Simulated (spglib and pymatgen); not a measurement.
Space group P4/mmm (No. 123); a = b = 4.530 Å, c = 7.401 Å, α = β = γ = 90.00°

```tsv
atom	site	symmetry	x	y	z
Tm	1a	4/mmm	0.0000	0.0000	0.0000
In	1c	4/mmm	0.5000	0.5000	0.0000
In	4i	2mm.	0.0000	0.5000	0.3055
Co	1b	4/mmm	0.0000	0.0000	0.5000
```

Task: What layers does a cut along (110) meet, and what is the surface unit cell?

Result: Surface mesh 6.406 Å × 7.401 Å, angle 90.0°, area 47.41 Å². The stacking repeats (up to a lateral shift) every 3.203 Å. Layers (atoms within 0.1 Å grouped), per mesh:

```csv
layer,height (Å),atoms,gap to next (Å)
1,0.00,In4,1.60
2,1.60,Co Tm In,1.60
```

Coordinates from mp-19911 of the Materials Project (computed, not measured). By spglib and pymatgen, symprec 0.01 Å.
